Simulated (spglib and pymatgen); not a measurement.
**EuSi$_{2}$Ni$_{9}$ structure problem**

A powder of EuSi₂Ni₉ is tetragonal.

Simulated powder pattern, Fe Kα, λ = 1.93735 Å (kinematic, ideal powder, no thermal factors, no anomalous dispersion; the 18 strongest lines at most, above 1 %, up to 2θ = 90°):

```
2θ (°)  I/Imax (%)
------  ----------
32.46           17
39.16           20
40.02           17
43.38          6.7
45.79           27
51.75           14
52.44          100
52.46           76
57.21           26
60.50           17
62.43           32
65.53           18
67.37          8.5
72.12          9.4
81.35           13
81.87          5.4
81.91           14
86.37          7.8
```

Task: What lattice and cell parameters give these lines?

Result: Centring I, a = 9.8015 Å, b = 9.8015 Å, c = 6.2031 Å, α = 90.00°, β = 90.00°, γ = 90.00°. Lines: 32.46° (220), 39.16° (301), 40.02° (112), 43.38° (202), 45.79° (321), 51.75° (411), 52.44° (312), 52.46° (420), 57.21° (103), 60.50° (402), 62.43° (501)+(431), 65.53° (422), 67.37° (521), 72.12° (323), 81.35° (541), 81.87° (204), 81.91° (532), 86.37° (224). The structure behind the pattern has space group I4₁/amd, origin choice 1 (No. 141); the lines alone need not fix it.

Structure: Materials Project mp-1190872, relaxed with DFT. Analysis: spglib and pymatgen, 0.01 Å.
